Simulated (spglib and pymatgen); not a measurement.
NiP₃: cubic, a = 7.7886 Å, b = 7.7886 Å, c = 7.7886 Å, α = 90.00°, β = 90.00°, γ = 90.00°.

Compute d for (313) and (0 -1 1) and their interplanar angle.

d(313) = 1.787 Å, d(0 -1 1) = 5.507 Å, angle between normals 71.1°; both lie in the zone [4 -3 -3].

Compute d for (103) and (113) and their interplanar angle.

d(103) = 2.463 Å, d(113) = 2.348 Å, angle between normals 17.5°; both lie in the zone [-3 0 1].

Give the spacings of the planes (-1 0 2) and (130) and the angle between them.

d(-1 0 2) = 3.483 Å, d(130) = 2.463 Å, angle between normals 98.1°; both lie in the zone [-6 2 -3].

The structure is the DFT-relaxed one (GGA, GGA+U or r2SCAN) of Materials Project entry mp-2301. By spglib and pymatgen, symprec 0.01 Å.
